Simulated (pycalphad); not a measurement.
Source of the numbers: pycalphad with the COST 507 light-alloy database (1999); pressure 1 atm. The database dates from 1999; later assessments differ in places, in temperatures and in the compounds included. Amounts are mole fractions of atoms.

Question: Give the equilibrium state of Al-4.1Zn-2.76Sn (at.%) at 350 K.

Answer: 
```
T = 350.00 K, P = 101325 Pa, N = 1 mol of atoms
G = -10457 J/mol, H = 1458 J/mol, S = 34.04 J/(mol K)  (SER reference)
chemical potentials (J/mol): Al -10046, Zn -14681, Sn -18039
phase             fraction      x(Al)      x(Zn)      x(Sn)
FCC_A1              0.9437     0.9869     0.0131   2.22e-07
HCP_ZN              0.0286   0.000674     0.9993   1.75e-05
BCT_A5              0.0277   0.000778     0.0025     0.9967
```

Question: Give the equilibrium state of Al-4.1Zn-2.76Sn (at.%) at 800 K.

Answer: 
```
T = 800.00 K, P = 101325 Pa, N = 1 mol of atoms
G = -32021 J/mol, H = 15158 J/mol, S = 58.97 J/(mol K)  (SER reference)
chemical potentials (J/mol): Al -30395, Zn -52567, Sn -56384
phase             fraction      x(Al)      x(Zn)      x(Sn)
FCC_A1              0.9367     0.9650     0.0338     0.0012
LIQUID              0.0633     0.4348     0.1468     0.4185
```

FCC_A1 is fcc; HCP_ZN is hcp (Zn); BCT_A5 is bct (Sn).
